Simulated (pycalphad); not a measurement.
All values are pycalphad results on the COST 507 light-alloy database (1999) (1 atm), not direct measurements. No gas phase is included, though pure Mg would boil below 1650 K. The data set is of 1999 and partly superseded. Not assessed as a whole: an extrapolation from subsystems, which can miss ternary compounds. Kinetics are ignored, which matters at the lower temperatures.

Q: How does the equilibrium phase assembly of Mg-0.4833Al-17.42Cu-0.6652Cr (wt.%) change on cooling from 1650 K to 350 K?

A: 
| T (K) | phases above | phases below |
|---|---|---|
| 854.1 | bcc + liquid | bcc + hcp + liquid |
| 755.5 | bcc + hcp + liquid | bcc + CUMG2 + hcp + liquid |
| 754.3 | bcc + CUMG2 + hcp + liquid | bcc + CUMG2 + hcp + LAVES_C15 |
| 511.1 | bcc + CUMG2 + hcp + LAVES_C15 | ALCR2 + CUMG2 + hcp + LAVES_C15 |
Changes were sought between steps of 25 K, so a narrower field can be missed. At the top of the range, 1650 K, the alloy is not yet fully liquid: it holds liquid + bcc.

Database names, with the compositions (at.%) that they take in these runs: CUMG2: Mg 67 Cu 33; LAVES_C15: Cu 45-47 Mg 33 Al 19-22; ALCR2: Cr 67 Al 33.
